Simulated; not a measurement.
**What each level gives and costs: Yb4As2O (P1, 7 atoms in the cell)**

Cell: a = 8.2940 Å, b = 8.2940 Å, c = 8.2940 Å, α = 148.41°, β = 148.41°, γ = 45.28°.

Program: an electronic-structure code, PAW files made with PBE; each row names its functional.

Base settings: basis.ecutwfc = 420 eV; kpoints.mp_grid.grid = 6 6 8; hamiltonian.xc = lda; hamiltonian.pseudopotentials = {kind: paw} (the program's default PAW files); scf.occupations.method = gaussian; scf.occupations.width = 0.01 eV.

Differences are taken from r2SCAN (basis.ecutwfc: 420 eV → 500 eV), a reference of convenience: it is no measurement, and no ranking of the functionals follows. Where a row names another cutoff or potentials, its difference holds that change too.

Core times come from one kind of shared machine and are given to one figure; runs under 30 s give none.

The starting cell comes from a database of computed structures (which also holds hypothetical and non-ambient phases and stackings), without a prior relaxation at this level. Its atoms were displaced at random from the sites of space group no. 139. Spin polarisation is off, so a magnetic state, if there is one, cannot be reached. The f electrons are in the valence without U or exact exchange, which can misplace them near the Fermi level. Spin-orbit terms, which matter for f shells, are left out. In the base run, with a pressure of about -6 GPa the cell is away from its equilibrium volume at this level. The program's pressure includes its estimate of the finite-basis (Pulay) stress.

```tsv
level	pressure less reference (GPa)	largest difference in the force on any atom (eV/Å)	core time / reference (rough)
LDA (PW92)	-4.67	0.178	0.4
PBEsol	-1.98	0.095	0.4
BLYP	5.06	0.161	0.4
r2SCAN (basis.ecutwfc: 420 eV → 500 eV)	0.00	0.000	1
```

Left out of this page: 2 runs of the series held back from this collection.

Keys are those of the program.
